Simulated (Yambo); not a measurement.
Yambo run on YHSe (space group P-6m2, No. 187). The wavefunctions are PBE (stringent potentials; Quantum ESPRESSO, PseudoDojo norm-conserving, 104 Ry, no spin-orbit coupling) ones on a 3×3×4 mesh (18 occupied bands); a = 3.795 Å, b = 3.795 Å, c = 3.852 Å, α = 90.00°, β = 90.00°, γ = 120.00°.

Yambo input:

```
rim_cut
HF_and_locXC
RandQpts= 1000000
RandGvec= 1 Ry
EXXRLvcs= 104 Ry
VXCRLvcs= 416 Ry
% QPkrange
 1 | 1 | 18 | 19 |
 3 | 3 | 18 | 19 |
 7 | 7 | 18 | 19 |
 9 | 9 | 18 | 19 |
%
```

k points by index: 1 = Γ, 3 = A, 7 = K, 9 = H.

The o-*.hf file then holds:

```
#    K-point    Band    Eo [eV]    Ehf [eV]    Vxc [eV]    Vnlxc [eV]
#
    1    18    -1.564240    -3.838567    -13.58982    -15.86415
    1    19    1.499299    5.874342    -11.42372    -7.048678
    3    18    0.000000    -2.137186    -13.59136    -15.72855
    3    19    1.890811    6.775585    -12.26336    -7.378585
    7    18    -0.715840    -2.900307    -13.54778    -15.73225
    7    19    2.209108    7.122083    -12.21692    -7.303946
    9    18    -2.477404    -5.635370    -13.38392    -16.54188
    9    19    4.245480    9.446551    -11.34839    -6.147321
```
Exchange alone, without screening.

Geometry relaxed with PBEsol.

The structure is a Materials Project entry; no match was found in the copy of COD used, and its stability was not checked.
